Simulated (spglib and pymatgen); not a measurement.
```
CELL_PARAMETERS angstrom
      0.00000     5.12362     5.12362
      5.12362     0.00000     5.12362
      5.12362     5.12362     0.00000
ATOMIC_POSITIONS crystal
  Rb 0.75000 0.75000 0.75000
  Rb 0.25000 0.25000 0.25000
  In 0.00000 0.00000 0.00000
  Cu 0.50000 0.50000 0.50000
  Cl 0.74742 0.25258 0.25258
  Cl 0.25258 0.74742 0.74742
  Cl 0.25258 0.74742 0.25258
  Cl 0.74742 0.25258 0.74742
  Cl 0.25258 0.25258 0.74742
  Cl 0.74742 0.74742 0.25258
```

Q: Compute the reciprocal basis b1, b2, b3 (a_i·b_j = 2π δ_ij).

A: rows in 1/Å:
```
-0.6132   0.6132   0.6132
 0.6132  -0.6132   0.6132
 0.6132   0.6132  -0.6132
```

Zone volume 0.9221 Å⁻³.

Q: Reduce the Γ-centred 8×8×8 Monkhorst–Pack mesh by symmetry and time reversal: how many points are left?

A: 29 of 512.

The structure is the DFT-relaxed one (GGA, GGA+U or r2SCAN) of Materials Project entry mp-1113598. (spglib and pymatgen; tolerance 0.01 Å.)
